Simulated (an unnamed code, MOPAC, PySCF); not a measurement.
Quantity: isomer energy relative to the lowest isomer of its set, in kcal/mol, for 25 gas-phase cases. Each level is set beside frozen-core CCSD(T)/cc-pVTZ (unnamed code) at the same geometry; that level has limits of its own, so these are differences and not errors against nature. The cases were drawn at random from main-group species without core potentials whose T1 diagnostic is under 0.02 (0.04 for open shells) and whose DFT solution showed no instability where it was tested. HF, MP2 and DFT values come from PySCF or the unnamed code, semi-empirical ones (differences of heats of formation) from MOPAC.

```tsv
case	reference level	PBE-D3(BJ)/def2-TZVP
`B/C=C(\C)C=C` against `B/C=C/C=C/C`	1.63	2.70
`O=C[SiH]([SiH3])[SiH3]` (O–C–Si–Si torsion 98°) against `O=C[SiH2][SiH2][SiH3]` (O–C–Si–Si torsion -16°, C–Si–Si–Si torsion 40°)	0.19	-0.63
`[H]/N=C/[SiH3]` against `C=N[SiH3]`	10.8	10.3
`C=C[C@@H](O)[SiH3]` (C–C–C–Si torsion 120°, Si–C–O–H torsion -66°) against `C/C(O)=C/[SiH3]` (C–C–O–H torsion 180°)	14.4	15.2
`O=C/C=C\O` (O–C–C–C torsion 0°, C–C–O–H torsion 0°) against `C=CC(=O)O` (C–C–C–O torsion 180°, O–C–O–H torsion 0°)	10.7	5.48
`OC/C=C\[SiH3]` (H–O–C–C torsion 73°, O–C–C–C torsion 8°) against `C/C(O)=C/[SiH3]` (C–C–O–H torsion 180°)	10.3	11.9
`O/C=C1\CO1` (H–O–C–C torsion 180°) against `C=CC(=O)O` (C–C–C–O torsion 180°, O–C–O–H torsion 0°)	60.6	55.0
`O=C/C=C/O` (O–C–C–C torsion 0°, C–C–O–H torsion 0°) against `C=CC(=O)O` (C–C–C–O torsion 180°, O–C–O–H torsion 0°)	19.0	15.8
`OC#CCO` against `C=CC(=O)O` (C–C–C–O torsion 180°, O–C–O–H torsion 0°)	58.2	58.5
`[H]/N=[SiH]\C` against `C=N[SiH3]`	0.02	-3.50
`O/C=C/C[SiH3]` (H–O–C–C torsion -1°, C–C–C–Si torsion -111°) against `C/C(O)=C/[SiH3]` (C–C–O–H torsion 180°)	6.41	5.76
`C=[SiH]N` against `C=N[SiH3]`	1.59	-1.53
`C=C[SiH]([SiH3])[SiH3]` (C–C–Si–Si torsion 120°) against `C=C[SiH2][SiH2][SiH3]` (C–C–Si–Si torsion 114°, C–Si–Si–Si torsion 178°)	0.16	0.02
`BC(=C)/C=C/C` against `B/C=C/C=C/C`	4.29	6.49
`B/C=C\CC` against `BC=C(C)C`	4.68	5.77
`[SiH3]c1ccsc1` against `[SiH3]c1cccs1`	1.21	1.29
`C1=COCO1` against `C=CC(=O)O` (C–C–C–O torsion 180°, O–C–O–H torsion 0°)	34.5	33.1
`N[SiH]([SiH3])[SiH3]` against `N[SiH2][SiH2][SiH3]`	1.15	1.31
`Bc1cc(F)co1` against `Bc1ccc(F)o1`	6.03	5.74
`OC1(O)C=C1` (H–O–C–O torsion -53°, O–C–O–H torsion -53°) against `C=CC(=O)O` (C–C–C–O torsion 180°, O–C–O–H torsion 0°)	59.5	57.8
`O[SiH]([SiH3])[SiH3]` (H–O–Si–Si torsion 179°) against `O[SiH2][SiH2][SiH3]` (H–O–Si–Si torsion -178°, O–Si–Si–Si torsion -49°)	2.30	1.63
`C/C([SiH3])=C/O` (C–C–O–H torsion 180°) against `C/C(O)=C/[SiH3]` (C–C–O–H torsion 180°)	5.00	4.71
`B/C=C\C=C/C` against `B/C=C/C=C/C`	3.79	3.80
`OC1=COC1` (H–O–C–C torsion 0°) against `C=CC(=O)O` (C–C–C–O torsion 180°, O–C–O–H torsion 0°)	53.9	50.6
`B/C(C)=C\C` against `BC=C(C)C`	3.59	3.91
```

```
level                       cases  mean signed difference  mean absolute difference  largest
--------------------------  -----  ----------------------  ------------------------  -------
B3LYP-D3(BJ)/def2-TZVP         11                   +0.08                      1.18    -2.75
CAM-B3LYP-D3(BJ)/def2-TZVP      4                   +0.56                      0.63    +1.19
M06-2X/def2-TZVP                4                   +0.24                      0.24    +0.42
PBE-D3(BJ)/def2-TZVP           25                   -0.91                      1.53    -5.65
PBE0-D3(BJ)/def2-TZVP           6                   +0.41                      0.53    +1.36
TPSSh-D3(BJ)/def2-TZVP          4                   +0.48                      0.86    +1.79
r2SCAN-D4/def2-TZVP             4                   -1.26                      1.79    -3.24
ωB97X-D3(BJ)/def2-TZVP          6                   +0.13                      0.30    +0.52
frozen-core MP2/cc-pVTZ        25                   -0.15                      0.68    -2.86
B3LYP/3-21G                    25                   +0.87                      2.53    +16.4
B3LYP/6-311+G**                25                   +0.05                      1.00    +2.82
B3LYP/6-31G*                   25                   +0.90                      1.91    +8.00
B3LYP/LANL2DZ                  12                   -1.68                      1.97    -12.1
BP86/6-31G*                    25                   +0.03                      2.14    -6.54
M06-2X/6-31G*                  25                   +0.12                      1.48    -6.58
PBE/6-31G*                     25                   -0.12                      2.12    -6.67
SVWN5/6-31G*                   25                   -1.02                      2.53    -12.0
frozen-core MP2/6-31G*         25                   +0.93                      1.17    +6.06
HF/3-21G                       25                   +1.83                      3.05    +15.4
HF/6-31G*                      25                   +3.22                      3.32    +13.9
HF/STO-3G                      25                   -4.19                      9.56    -54.9
HF/cc-pVTZ                     25                   +2.43                      2.51    +10.7
AM1                            25                   -4.44                      5.50    -19.6
PM3                            25                   -3.58                      5.18    -19.7
PM6                            25                   -2.68                      4.57    -15.8
PM7                            25                   -1.67                      3.86    -11.0
```

PBE-D3(BJ)/def2-TZVP lies farthest off for `O/C=C1\CO1` (H–O–C–C torsion 180°) against `C=CC(=O)O` (C–C–C–O torsion 180°, O–C–O–H torsion 0°) (-5.65 kcal/mol); `O=C/C=C\O` (O–C–C–C torsion 0°, C–C–O–H torsion 0°) against `C=CC(=O)O` (C–C–C–O torsion 180°, O–C–O–H torsion 0°) (-5.24 kcal/mol); `[H]/N=[SiH]\C` against `C=N[SiH3]` (-3.52 kcal/mol). It lies closest for `B/C=C\C=C/C` against `B/C=C/C=C/C` (+0.02 kcal/mol); `[SiH3]c1ccsc1` against `[SiH3]c1cccs1` (+0.07 kcal/mol); `C=C[SiH]([SiH3])[SiH3]` (C–C–Si–Si torsion 120°) against `C=C[SiH2][SiH2][SiH3]` (C–C–Si–Si torsion 114°, C–Si–Si–Si torsion 178°) (-0.13 kcal/mol).
